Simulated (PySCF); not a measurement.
Gas-phase reaction: 2 GaH + 4 F2 = Ga2F6 + 2 HF

Energies from PySCF, thermal terms from the rigid-rotor harmonic-oscillator model, ideal gas at 1 bar. † marks an energy on the PBE0/def2-TZVP geometry and frequencies; other levels use their own. 6-31G* has spherical d functions here. All species are closed-shell singlets. B3LYP is the form with VWN-RPA correlation. Ga: all electrons, no relativistic terms. GaH, Ga2F6: computed as isolated molecules; such fragments, hydroxides, amides, oligomers or adducts are transient or little studied in the gas. The harmonic model lacks anharmonicity and excited electronic states, which grow with temperature; levels with a mode under 35 cm⁻¹ are left out. Soft modes under 120 cm⁻¹ make the harmonic entropy rough for Ga2F6.

ΔH° and ΔS° at 298 K: B3LYP/6-31G* -2677 kJ, -435 J/K; HF/6-31G* -2970 kJ, -441 J/K; M06-2X/def2-TZVP† -3033 kJ, -432 J/K; PBE/def2-SVP -2707 kJ, -429 J/K; PBE/def2-TZVP† -2711 kJ, -432 J/K; PBE0/def2-QZVP† -2888 kJ, -432 J/K.

### Question
With the heat capacities included, give log10 K (1 bar) at 1000, 1200, 1400, 1600, 1800 K from B3LYP/6-31G*, HF/6-31G*, M06-2X/def2-TZVP†, PBE/def2-SVP, PBE/def2-TZVP†, PBE0/def2-QZVP†.

### Answer
```tsv
T (K)	B3LYP/6-31G*	HF/6-31G*	M06-2X/def2-TZVP†	PBE/def2-SVP	PBE/def2-TZVP†	PBE0/def2-QZVP†
1000	117.9	132.9	136.7	119.7	119.9	129.1
1200	94.8	107.2	110.5	96.3	96.5	104.1
1400	78.3	88.9	91.8	79.7	79.8	86.3
1600	66.0	75.2	77.8	67.2	67.3	73.0
1800	56.4	64.6	66.9	57.5	57.6	62.7
```
